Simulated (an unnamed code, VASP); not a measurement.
**GaGeHPb: VASP beside the unnamed code**

Aim: how closely do two programs agree when they are given the same cell, functional and k mesh? The cell is generated by rule, not measured, and may not be a known phase. The cell is taken from a series of runs on this material, whose earlier steps may have relaxed, scaled, displaced or heated it; both programs get it as it stands.

Program: the unnamed code. Level of theory: plane waves, with VASP 6.6.1 beside it; PBEsol. Results are calculated unless marked as measured.

## (1) The structure

Symmetry: P3m1, No. 156, trigonal system. Conventional cell: a = 4.196 Å, b = 4.196 Å, c = 4.810 Å, α = 90.00°, β = 90.00°, γ = 120.00°. Nearest to Pb lie 3 H at 2.46 Å. Nearest to Ga lie 1 H at 1.73 Å and 3 Ge at 2.52 Å. Nearest to Ge lie 3 Ga at 2.52 Å. Nearest to H lie 1 Ga at 1.73 Å. Farther neighbours are not listed.

## (2) the unnamed code: relaxation of cell and atoms, PBEsol, pair 1

The unnamed code runs on its default PAW (the set named soft_2) files.

The relaxed volume is the usual yardstick between codes: in a stiff, nearly cubic crystal its relative difference is about their pressure difference at one cell divided by the bulk modulus.

The input, input.yaml:

```yaml
crystal:
  lattice:
    - [4.1963485751, 0.0, 0.0]
    - [-2.0981742876, 3.6341444692, 0.0]
    - [0.0, 0.0, 4.8096332765]
  atoms:
    - { symbol: Pb, position: [0.3333333333, 0.6666666667, 0.0121363888] }
    - { symbol: Ga, position: [0.0, 0.0, 0.5639671102] }
    - { symbol: Ge, position: [0.6666666667, 0.3333333333, 0.4190639603] }
    - { symbol: H, position: [0.0, 0.0, 0.9236325406] }
kpoints:
  mp_grid: { grid: [12, 12, 10] }
hamiltonian:
  xc: pbesol
scf:
  occupations: { method: methfessel_paxton, width: 0.2 }
output:
  forces: true
  stress: true
  eigenvalues: true
relax:
  adjacent_minimum: "off"
  f_tol: 0.001
  max_steps: 60
  cell: { stress_tol: 0.01 }
```

Run with:

```console
$ dft run input.yaml --threads 8 --pin off --max-ram 14336MiB --backend cpu --events-out ev --progress --plain --runs-dir out
```

Numbers of over 12 decimals in the logs are rounded to 6 here.

What it wrote:

```text
Engine: dft, x86_64-unknown-linux-gnu
Pseudopotentials: kind: paw
Pseudopotential: Pb, paw, valence charge 14, recommended cutoff 420 eV (normal), Pb.paw
Pseudopotential: Ga, paw, valence charge 13, recommended cutoff 420 eV (normal), Ga.paw
Pseudopotential: Ge, paw, valence charge 14, recommended cutoff 420 eV (normal), Ge.paw
Pseudopotential: H, paw, valence charge 1, recommended cutoff 420 eV (normal), H.paw
Functional definition: PBEsol
  exchange = pbesol_x
  correlation = pbesol_c
Crystal: 4 atoms, lattice volume = 73.348 Å³
Basis set: ecut = 420 eV, 1415 PW (Γ), exchange–correlation on 60×60×72 points (8 copies of the dense FFT grid, shifted against one another)
Bands: 26, of which v1, the nominal top of the filled ones, is band 21 counted from 1 (20 counted from 0)
Symmetry: 6 space group operations
Space group: P3m1 (ITA 156), of the structure as read, at distance tolerance 4.2e-5 Å
k-points: 162 of 1440 (time reversal used)
Non-local potential: Pb, projectors of the file, l = 0: 2, l = 1: 2, l = 2: 2, l = 3: 2
Non-local potential: Ga, projectors of the file, l = 0: 2, l = 1: 2, l = 2: 3, l = 3: 1
Non-local potential: Ge, projectors of the file, l = 0: 2, l = 1: 2, l = 2: 3, l = 3: 1
Non-local potential: H, projectors of the file, l = 0: 2, l = 1: 1
PAW form: soft (Blöchl's): semilocal exchange-correlation on the pseudo side does not see the compensation charge
PAW frozen core: Pb, regenerated for the run's functional, and the local potential with it (the file was generated under x = pbe(κ = 0.804, μ = 0.219515), c = pbe(β = 0.066725))
PAW frozen core: Ga, regenerated for the run's functional, and the local potential with it (the file was generated under x = pbe(κ = 0.804, μ = 0.219515), c = pbe(β = 0.066725))
PAW frozen core: Ge, regenerated for the run's functional, and the local potential with it (the file was generated under x = pbe(κ = 0.804, μ = 0.219515), c = pbe(β = 0.066725))
PAW one-centre angular grid: Pb, 590 points (default); XC on 64 Gauss nodes
PAW one-centre angular grid: Ga, 590 points (default); XC on 64 Gauss nodes
PAW one-centre angular grid: Ge, 590 points (default); XC on 64 Gauss nodes
PAW one-centre angular grid: H, 110 points (default); XC on 64 Gauss nodes
Initial density: superposition of atomic densities (neutral atoms: chi_scale 0, normalization atom), corrected by the library's trained network
Initial wavefunctions: pseudopotential atomic-orbital guess
Functional: x = pbesol(κ = 0.804, μ = 0.123457), c = pbesol(β = 0.046)
SCF iter   1: F=—  HF=-19766.578212 eV  |F-HF|=—  |Δ(HF+E_count)|=         —  Δρ=3.19e-3  dr2=8.45e-3  ethr=1.77e-3  ⟨swp⟩=5.9  Hψ=17935  notcnv=0
preconditioner: auto → Kerker (q_TF=auto, 2.486 Å⁻¹)  [metal: Δε(μ)=0.112 eV  Ē_g=18.104 eV  σ=0.200 eV  W_gap=0.45  n_scr=20 (ndim 8)  ℏωp=28.1 eV  f_vac=0.000  D(μ)=0.34/eV (n_scr^D=0)]
SCF iter   2: F=—  HF=-19766.574181 eV  |F-HF|=—  |Δ(HF+E_count)|=   4.03e-3  S|Δr|=    0.00e0  Δρ=1.88e-3  dr2=3.43e-3  ethr=2.01e-5  ⟨swp⟩=2.0  Hψ=6371  notcnv=0
SCF iter   3: F=—  HF=-19766.573421 eV  |F-HF|=—  |Δ(HF+E_count)|=   7.60e-4  S|Δr|=    0.00e0  Δρ=6.88e-4  dr2=4.63e-4  ethr=8.18e-6  ⟨swp⟩=2.1  Hψ=6172  notcnv=0
SCF iter   4: F=—  HF=-19766.573231 eV  |F-HF|=—  |Δ(HF+E_count)|=   1.90e-4  S|Δr|=    0.00e0  Δρ=3.71e-4  dr2=8.08e-5  ethr=1.10e-6  ⟨swp⟩=2.0  Hψ=5905  notcnv=0
SCF iter   5: F=—  HF=-19766.573228 eV  |F-HF|=—  |Δ(HF+E_count)|=   2.38e-6  S|Δr|=    0.00e0  Δρ=1.28e-4  dr2=1.68e-5  ethr=1.92e-7  ⟨swp⟩=2.9  Hψ=8580  notcnv=0
SCF iter   6: F=—  HF=-19766.573219 eV  |F-HF|=—  |Δ(HF+E_count)|=   9.04e-6  S|Δr|=    0.00e0  Δρ=5.00e-5  dr2=2.17e-6  ethr=4.00e-8  ⟨swp⟩=2.0  Hψ=7527  notcnv=0
SCF iter   7: F=—  HF=-19766.573219 eV  |F-HF|=—  |Δ(HF+E_count)|=   7.74e-8  S|Δr|=    0.00e0  Δρ=3.03e-5  dr2=7.16e-7  ethr=5.17e-9  ⟨swp⟩=2.0  Hψ=7532  notcnv=0
SCF iter   8: F=—  HF=-19766.573219 eV  |F-HF|=—  |Δ(HF+E_count)|=   3.94e-7  S|Δr|=    0.00e0  Δρ=7.65e-6  dr2=1.17e-7  ethr=1.70e-9  ⟨swp⟩=2.0  Hψ=7427  notcnv=0
SCF iter   9: F=-19766.573219 eV  HF=-19766.573219 eV  |F-HF|=3.74e-9  |Δ(HF+E_count)|=   2.57e-8  S|Δr|=    0.00e0  Δρ=2.12e-6  dr2=8.83e-9  ethr=2.38e-10  ⟨swp⟩=6.2  Hψ=15441  notcnv=0
SCF 1 converged in 9 iterations: F = -19766.573219 eV  dr2 = 8.83e-9
  greatest PAW one-centre occupation: 0.998 electrons in one spin orbital (limit 2), on the Ge atom at site 2 (counted from 0), in its partial waves of l = 2
relax step   1: F+E_penalty+E_count = -19766.57321883 eV  Δ(F+E_penalty+E_count) = +0.000e0 eV  max|allowed force component| = 2.510e-3 eV/Å  Δτ_max = 0.0000 Å  P = -0.007 GPa  Ω = 73.348 Å³  (9 SCF iters, dr2 threshold 1.00e-7 eV, accepted)
[...]
relax step   2: F+E_penalty+E_count = -19766.57323481 eV  Δ(F+E_penalty+E_count) = -1.598e-5 eV  max|allowed force component| = 9.973e-4 eV/Å  Δτ_max = 0.0008 Å  P = +0.005 GPa  Ω = 73.319 Å³  energy of the carried Pulay correction = +8.820e-6 eV  (5 SCF iters, dr2 threshold 2.28e-9 eV, accepted)
[...]
relax step   3: F+E_penalty+E_count = -19766.57322540 eV  Δ(F+E_penalty+E_count) = +9.411e-6 eV  max|allowed force component| = 9.969e-4 eV/Å  Δτ_max = 0.0000 Å  P = +0.005 GPa  Ω = 73.319 Å³  stress off target by 6.80e-3 GPa  SCF on the basis re-selected at this cell (its energy is not comparable with the rows above)  (7 SCF iters)
basis re-selected at this cell: Δ(F+E_penalty+E_count) = +9.411e-6 eV, ΔP = -0.000 GPa vs the last step (what re-selecting the basis moved, of the pressure what is left beyond the Pulay correction that the steps carried, after the strain that the cell walked since its last selection, with what the two solves' SCF thresholds leave and, on support functions, any second-order correction that the steps lacked; it is no m [...]
SCF converged after 7 iterations
Stability not checked: this state was not tested for a lower state beside it, because cold or Methfessel-Paxton smearing, or corrected tetrahedra, fill the levels in a way that the test cannot read (fill_not_monotonic; see scf.lower_state_search)
Free energy (F): -19766.573225 eV
Harris-Foulkes:  -19766.573225 eV  (|F-HF|=0.00e0)
Internal energy: -19766.577509 eV  (E = F + TS)
E sigma→0 (E₀):  -19766.574296 eV
Entropy (-TS):   0.004284 eV (1.071 meV/atom)
Fermi energy:    9.614955 eV
--- Per-component energies (eV) ---
  E_band       = -219.144836
  E_kinetic    = 528.481838
  E_local      = -5388.609825  (includes V_loc(G=0)·N_el)
  E_nonlocal   = 1197.178528
  E_hartree    = 2383.009004
  E_xc         = -371.939533
  E_vxc        = -267.725662  (∫ρ·V_xc dr)
  E_paw        = -14181.274670  (= ΣΔE_a)
  E_vpaw       = -1054.487081  (= ΣTr[D̂ρ^β])
  E_aug_tail   = -0.000644  (compensation charges beyond the density's cutoff)
  E_ewald      = -3935.265238
  E_core_change = 1.843031  (= ΣΔE_core)
  E_smearing   = 0.004284  (= −TS)
  E_closure    = 0.000000  (closes the sum)
  Σ components = -19766.573225   (vs F -19766.573225, Δ=0.00e0)
--- Forces (eV/Å), atoms counted from 1 ---
  atom   1  Pb    -0.00000000    -0.00000000    -0.00074221
  atom   2  Ga    -0.00000000    -0.00000000    -0.00082835
  atom   3  Ge     0.00000000     0.00000000     0.00099693
  atom   4  H     -0.00000000    -0.00000000     0.00057373
  max |Σ_I F_I| component: 9.91e-8 eV/Å
--- Stress (GPa, compression-positive) ---
        0.006797       0.000000      -0.000000
        0.000000       0.006797      -0.000000
        0.000000      -0.000000       0.002059
  P = ⅓ Tr σ = 0.0052 GPa (0.052 kbar)
--- Band table (eV; the first three rows and the last of 162) ---
  k-point 0: bands = [... 17 lower, 4.8057, 8.9277, 9.4296, 9.4296, 10.6453, 10.6453, 10.6668, 14.9738, ... 1 higher]
  k-point 1: bands = [... 17 lower, 5.2579, 8.9979, 9.4358, 9.4358, 10.6745, 10.7229, 10.7229, 14.6951, ... 1 higher]
  k-point 2: bands = [... 17 lower, 6.0848, 9.2091, 9.4538, 9.4538, 10.6866, 10.9495, 10.9495, 14.1064, ... 1 higher]
  k-point 161: bands = [... 17 lower, 2.5754, 4.3471, 5.2325, 6.3340, 13.8096, 14.0440, 14.6769, 14.9842, ... 1 higher]
--- Relaxed structure (2 steps of the walk, 2 accepted, 1 SCFs on fresh bases) ---
  F+E_penalty+E_count = -19766.57322540 eV   max|allowed force component| = 9.969e-4 eV/Å   (the final SCF, on the basis selected at the relaxed cell)
  cell:  # Å, volume = 73.3193 Å³
    - [4.196904, 2.8871157726965438e-11, 0]
    - [-2.098452, 3.634625, 0]
    - [0, 0, 4.806509]
  atoms:
    - { symbol: Pb, position: [0.333333, 0.666667, 0.011971] }
    - { symbol: Ga, position: [0, 0, 0.563887] }
    - { symbol: Ge, position: [0.666667, 0.333333, 0.419166] }
    - { symbol: H, position: [0, 0, 0.923776] }
```

The job ended after 9.8 s (8 threads of AMD EPYC 7R13 (Zen 3), shared host; peak memory 0.72 GiB).

The column dr2 measures how far the density is from self-consistency, as an energy; F and HF (Harris–Foulkes) agree once it is small.

## (3) VASP: relaxation of cell and atoms, PBEsol, pair 1

The same cell, functional, mesh and smearing now go to VASP, with its own data sets.

Lines of VASP's logs that name or quote its potential files are left out.

The input, INCAR:

```
SYSTEM = GaGeHPb
PREC = Accurate
ENCUT = 500
EDIFF = 1E-07
NELM = 120
ISMEAR = 1
SIGMA = 0.2
LREAL = .FALSE.
ALGO = Normal
GGA = PS
NBANDS = 27
LORBIT = 11
LWAVE = .FALSE.
LCHARG = .FALSE.
ISIF = 3
IBRION = 2
NSW = 80
EDIFFG = -0.005
LASPH = .TRUE.
GGA_COMPAT = .FALSE.
NELMIN = 4
KPAR = 2
```

The input, POSCAR:

```
GaGeHPb
1.0
    4.1963490000      0.0000000000      0.0000000000
   -2.0981740000      3.6341440000      0.0000000000
    0.0000000000      0.0000000000      4.8096330000
Pb Ga Ge H
1 1 1 1
Direct
    0.3333332998      0.6666667584      0.0121364769
    0.0000000000      0.0000000000      0.5639671468
    0.6666664619      0.3333332416      0.4190639910
    0.0000000000      0.0000000000      0.9236326348
```

The input, KPOINTS:

```
Automatic mesh
0
Gamma
12 12 10
0 0 0
```

The projector-augmented-wave data sets are Pb_d, Ga_d, Ge_d and H (PBE family, release 64).

Run with:

```console
$ mpirun -np 2 vasp_std
```

What it wrote:

```text
[banner, memory and clock lines left out]
running    2 mpi-ranks, on    1 nodes
 distrk:  each k-point on    1 cores,    2 groups
 distr:  one band on    1 cores,    1 groups

 POSCAR found type information on POSCAR PbGaGeH
 POSCAR found :  4 types and       4 ions
|                                                                             |
|               ----> ADVICE to this user running VASP <----                  |
|                                                                             |
|     You enforced a specific xc type in the INCAR file but a different       |
|     [... a line on the potential file left out ...]
|     I HOPE YOU KNOW WHAT YOU ARE DOING!                                     |
|                                                                             |

 LDA part: xc-table for (Slater+PW92), standard interpolation
 POSCAR, INCAR and KPOINTS ok, starting setup
 FFT: planning ... GRIDC
 FFT: planning ... GRID_SOFT
 FFT: planning ... GRID
 WAVECAR not read
 entering main loop
       N       E                     dE             d eps       ncg     rms          rms(c)
DAV:   1     0.355259090805E+03    0.35526E+03   -0.20702E+04  9098   0.313E+03
DAV:   2     0.352768830659E+02   -0.31998E+03   -0.31437E+03  8764   0.615E+02
DAV:   3    -0.132589221634E+02   -0.48536E+02   -0.47979E+02 10033   0.192E+02
DAV:   4    -0.153618919971E+02   -0.21030E+01   -0.20977E+01 10448   0.440E+01
DAV:   5    -0.154161836049E+02   -0.54292E-01   -0.54276E-01 11256   0.757E+00    0.368E+00
DAV:   6    -0.149470178835E+02    0.46917E+00   -0.67490E-01 10908   0.749E+00    0.180E+00
DAV:   7    -0.148626300812E+02    0.84388E-01   -0.54469E-01 12096   0.439E+00    0.405E-01
DAV:   8    -0.148634565527E+02   -0.82647E-03   -0.62441E-02  9494   0.202E+00    0.261E-01
DAV:   9    -0.148633634472E+02    0.93105E-04   -0.36941E-03 10774   0.655E-01    0.566E-02
DAV:  10    -0.148633364406E+02    0.27007E-04   -0.62398E-04 11732   0.300E-01    0.335E-02
DAV:  11    -0.148633377359E+02   -0.12952E-05   -0.65840E-05 10233   0.675E-02    0.758E-03
DAV:  12    -0.148633378846E+02   -0.14875E-06   -0.67692E-06 12040   0.177E-02    0.284E-03
DAV:  13    -0.148633377183E+02    0.16627E-06   -0.68501E-07  9320   0.530E-03    0.123E-03
DAV:  14    -0.148633376319E+02    0.86452E-07   -0.19312E-07  6246   0.477E-03
   1 F= -.14863338E+02 E0= -.14864766E+02  d E =-.148633E+02
 curvature:   0.00 expect dE= 0.000E+00 dE for cont linesearch  0.000E+00
 trial: gam= 0.00000 g(F)=  0.559E-05 g(S)=  0.683E-04 ort = 0.000E+00 (trialstep = 0.100E+01)
 search vector abs. value=  0.739E-04
 bond charge predicted
       N       E                     dE             d eps       ncg     rms          rms(c)
DAV:   1    -0.148644222298E+02   -0.10845E-02   -0.22514E-02 12022   0.226E+00    0.184E-01
DAV:   2    -0.148635760515E+02    0.84618E-03   -0.18974E-03 11918   0.683E-01    0.825E-02
DAV:   3    -0.148633838633E+02    0.19219E-03   -0.49823E-04 11200   0.308E-01    0.197E-02
DAV:   4    -0.148633715641E+02    0.12299E-04   -0.44225E-05 10329   0.787E-02    0.821E-03
DAV:   5    -0.148633712927E+02    0.27148E-06   -0.44768E-06 13669   0.222E-02    0.299E-03
DAV:   6    -0.148633712880E+02    0.46921E-08   -0.44652E-07  9441   0.899E-03
   2 F= -.14863371E+02 E0= -.14864795E+02  d E =-.336561E-04
 trial-energy change:   -0.000034  1 .order   -0.000042   -0.000074   -0.000009
 step:   1.1468(harm=  1.1468)  dis= 0.00026  next Energy=   -14.863380 (dE=-0.424E-04)
 reached required accuracy - stopping structural energy minimisation
```

OUTCAR, selected parts (step 3):

```text
ion  position               nearest neighbor table
   1  0.333  0.667  0.012-   4 2.46   4 2.46   4 2.46   3 3.11   3 3.11   3 3.11   2 3.24   2 3.24
                             2 3.24
   2  0.000  0.000  0.564-   4 1.73   3 2.52   3 2.52   3 2.52   1 3.24   1 3.24   1 3.24
   3  0.667  0.333  0.419-   2 2.52   2 2.52   2 2.52   1 3.11   1 3.11   1 3.11
   4  0.000  0.000  0.924-   2 1.73   1 2.46   1 2.46   1 2.46

  LATTYP: Found a hexagonal cell.
 ALAT       =     4.1963490000
 C/A-ratio  =     1.1461470435

 Subroutine GETGRP returns: Found  6 space group operations
 (whereof  6 operations were pure point group operations)

The static configuration has the point symmetry C_3v.

 Found    162 irreducible k-points:

   k-points           NKPTS =    162   k-points in BZ     NKDIM =    162   number of bands    NBANDS=     27

   dimension x,y,z NGX =    32 NGY =   32 NGZ =   36
   dimension x,y,z NGXF=    64 NGYF=   64 NGZF=   72

   ENCUT  =  500.0 eV  36.75 Ry    6.06 a.u.   7.65  7.65  8.77*2*pi/ulx,y,z

   NELECT =      42.0000    total number of electrons

 k-points in reciprocal lattice and weights: Automatic mesh
   0.00000000  0.00000000  0.00000000       0.001
   0.08333333 -0.00000000  0.00000000       0.004
   0.16666667 -0.00000000  0.00000000       0.004
   0.25000000  0.00000000  0.00000000       0.004
   0.33333333 -0.00000000  0.00000000       0.004
   0.41666667  0.00000000  0.00000000       0.004
   0.50000000  0.00000000  0.00000000       0.002
   0.08333333  0.08333333  0.00000000       0.004
   0.16666667  0.08333333  0.00000000       0.008
[...]
0.33333333  0.25000000  0.50000000       0.008
   0.33333333  0.33333333  0.50000000       0.001

 average (electrostatic) potential at core
       1 -91.5590       2 -64.2228       3 -72.6432       4 -30.4868

 E-fermi :   5.8847

 k-point     1 :       0.0000    0.0000    0.0000
  band No.  band energies     occupation
    ...
     17      -1.0265      2.00000
     18       1.0637      2.00000
     19       5.2021      2.00002
     20       5.7016      2.02791
     21       5.7016      2.02790
     22       6.9192     -0.00000
     23       6.9192     -0.00000
     24       6.9478     -0.00000
     25      11.2504      0.00000
     26      12.5329      0.00000
    ...

 k-point     2 :       0.0833   -0.0000    0.0000
  band No.  band energies     occupation
    ...
     17      -1.0061      2.00000
     18       1.0677      2.00000
     19       4.4488      2.00000
     20       5.2038      2.00002
     21       5.2847      2.00019
     22       7.1687     -0.00000
     23       7.4065     -0.00000
     24       8.1294     -0.00000
     25      10.9778      0.00000
     26      11.9976      0.00000
    ...

 k-point     3 :       0.1667   -0.0000    0.0000
  band No.  band energies     occupation
    ...
     17      -0.9772      2.00000
     18       0.9888      2.00000
     19       3.3865      2.00000
     20       4.6488      2.00000
     21       4.6503      2.00000
     22       7.7271     -0.00000
     23       8.2063     -0.00000
     24       9.4270     -0.00000
     25      10.3241      0.00000
     26      11.3583      0.00000
    ...

  Total        0.0043744      0.0043744     -0.0173075      0.0000000     -0.0000000     -0.0000000
  in kB        0.0956956      0.0956955     -0.3786271      0.0000000     -0.0000000     -0.0000000
  external PRESSURE =      -0.0624120 kB  Pullay stress =       0.0000000 kB

  energy-cutoff  :      500.00
  volume of cell :       73.24
      direct lattice vectors                 reciprocal lattice vectors
     4.194705359 -0.000000000  0.000000000     0.238395767  0.137637859 -0.000000000
    -2.097352180  3.632720566 -0.000000000     0.000000000  0.275275783  0.000000000
     0.000000000 -0.000000000  4.806173036    -0.000000000 -0.000000000  0.208065751

 POSITION                                       TOTAL-FORCE (eV/Angst)
 -----------------------------------------------------------------------------------
      0.00000      2.42181      0.05828         0.000000      0.000000     -0.001514
      0.00000     -0.00000      2.71075        -0.000000     -0.000000     -0.001464
      2.09735      1.21091      2.01432         0.000000     -0.000000      0.003008
      0.00000     -0.00000      4.43873        -0.000000     -0.000000     -0.000030
 -----------------------------------------------------------------------------------
    total drift:                                0.000566     -0.000086      0.001061

  FREE ENERGIE OF THE ION-ELECTRON SYSTEM (eV)
  ---------------------------------------------------
  free  energy   TOTEN  =       -14.8633712880 eV

  energy  without entropy=      -14.8676428914  energy(sigma->0) =      -14.86479516

 reached required accuracy - stopping structural energy minimisation

 total charge
# of ion       s       p       d       tot
------------------------------------------
    1        1.428   0.604   9.835  11.868
    2        0.922   0.778   9.987  11.686
    3        1.155   1.191   9.994  12.340
    4        0.499   0.011   0.000   0.511
--------------------------------------------------
tot          4.004   2.584  29.816  36.405

[... 3 further parts left out ...]
```

The run keeps the 6 symmetry operations of its start, so it cannot find a distortion of lower symmetry.

## (4) Side by side

Known differences besides the potentials themselves: the cutoff is 420 eV in the unnamed code and 500 eV in VASP; the unnamed code makes its cores anew for this functional, VASP keeps those of its PBE data sets; the unnamed code adds a Pulay correction to the stress that steers its cell, VASP none. Total energies have different zeros and are not compared.

The two programs side by side:

```csv
quantity,unnamed code,VASP,difference
volume (Å³),73.32,73.24,+0.11 %
"edge a after relaxation, in the typed setting (Å)",4.197,4.195,+0.05 %
"edge c after relaxation, in the typed setting (Å)",4.806,4.806,+0.01 %
```

(Continued in part 2 of 2.)

[Lines on the potential files, build, host, timing and source positions are cut from VASP's logs without a mark.]

[Logs are printed without paths, hosts, clocks, repeated set-up lines and the standing remarks that a program may print on its own settings, such as how far it seeks lower states.]

[Hosts, paths, dates, database ids (printed as entryN), source tags and the programs' standing remarks are cut or masked in the printed files.]

[VASP runs that did not converge can be left out without a line of their own.]
